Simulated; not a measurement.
Band structure of V3Re (P1, 4 atoms in the cell).

```yaml
crystal:
  lattice:
    - [0.00000, 3.00145, 3.00145]
    - [3.00145, 0.00000, 3.00145]
    - [3.00145, 3.00145, 0.00000]
  atoms:
    - { symbol: V, position: [0.76781, 0.74881, 0.74758] }
    - { symbol: V, position: [0.25730, 0.24710, 0.25073] }
    - { symbol: V, position: [0.98491, 0.99468, 0.99541] }
    - { symbol: Re, position: [0.48998, 0.50941, 0.50629] }
```

Level of theory: LDA (PW92), default PAW files made with PBE (plane waves).

Settings: kpoints.mp_grid.grid = 5 5 5; hamiltonian.xc = lda; hamiltonian.pseudopotentials = {kind: paw} (the program's default PAW files); scf.occupations.method = gaussian; scf.occupations.width = 0.1 eV; kpoints.band_path.npoints = 8.

The starting cell comes from a database of computed structures (which also holds hypothetical and non-ambient phases and stackings), without a prior relaxation at this level. Its atoms were displaced at random from the sites of space group no. 225. Spin-orbit coupling is off. Spin polarisation is off.

Levels in eV from the Fermi level, bands 24 to 31:
| point | 24 | 25 | 26 | 27 | 28 | 29 | 30 | 31 |
|---|---|---|---|---|---|---|---|---|
| Γ | -1.16 | -1.14 | 0.04 | 0.11 | 0.12 | 2.24 | 2.29 | 2.68 |
| X | -0.78 | 0.36 | 0.48 | 0.59 | 0.72 | 1.38 | 1.63 | 1.81 |
| W | -0.98 | -0.63 | -0.46 | -0.39 | -0.24 | 1.46 | 1.58 | 1.66 |
| K | -1.05 | -0.34 | -0.17 | -0.09 | 0.33 | 1.03 | 1.19 | 1.64 |
| L | -1.49 | -1.47 | -0.96 | -0.88 | -0.85 | 2.14 | 2.21 | 2.28 |
| U | -1.04 | -0.36 | -0.19 | -0.07 | 0.34 | 1.03 | 1.20 | 1.62 |

Bands cross the Fermi level along this path, so the cell is metallic at this level.

Keys are those of the program.
